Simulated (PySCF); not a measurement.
Gas-phase reaction: 4 PH → P2 + 2 PH2

Method: PySCF energies plus ideal-gas RRHO corrections (1 bar). † marks an energy on the PBE0/def2-TZVP geometry and frequencies. CCSD(T) freezes the core. Open shells (unrestricted): PH (multiplicity 3), PH2 (multiplicity 2); the rest are closed-shell singlets. B3LYP is the form with VWN-RPA correlation. PH2: computed as isolated molecules; such fragments, hydroxides, amides, oligomers or adducts are transient or little studied in the gas. CCSD(T) isn't extrapolated to the basis-set limit; its ΔH°(298 K) is -446.8 kJ in def2-SVP and -493.5 kJ in def2-TZVPP. The harmonic model lacks anharmonicity and excited electronic states, which grow with temperature; levels with a mode under 35 cm⁻¹ are left out.

ΔH° and ΔS° at 298 K: B3LYP/def2-TZVP† -509 kJ, -141 J/K; BLYP/def2-TZVP† -529 kJ, -141 J/K; CCSD(T)/def2-TZVPP† -493 kJ, -141 J/K.

Question: With the heat capacities included, give log10 K (1 bar) at 1000, 1200, 1400, 1600, 2500 K from B3LYP/def2-TZVP†, BLYP/def2-TZVP†, CCSD(T)/def2-TZVPP†.

Answer: 
| T (K) | B3LYP/def2-TZVP† | BLYP/def2-TZVP† | CCSD(T)/def2-TZVPP† |
|---|---|---|---|
| 1000 | 18.9 | 20.0 | 18.1 |
| 1200 | 14.5 | 15.4 | 13.8 |
| 1400 | 11.3 | 12.0 | 10.7 |
| 1600 | 8.9 | 9.6 | 8.4 |
| 2500 | 2.9 | 3.3 | 2.6 |
